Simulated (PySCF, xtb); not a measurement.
Br3Si, SMILES Br[Si](Br)Br, multiplicity 2.

Harmonic wavenumbers (cm⁻¹) from GFN2-xTB in xtb 6.7.1 at its own minimum, in rising order: 78, 79, 128, 300, 407, 408.

**Question.** What does PySCF 2.14.0 with PBE-D3(BJ)/def2-SVP give at its own minimum? (The exact figures need the calculation; the answer reports its results.)

**Answer.** 94, 94, 148, 328, 452, 452. Paired by order, the mean absolute difference is 28 cm⁻¹ and the zero-point energies are 2.0 and 2.2 kcal/mol.
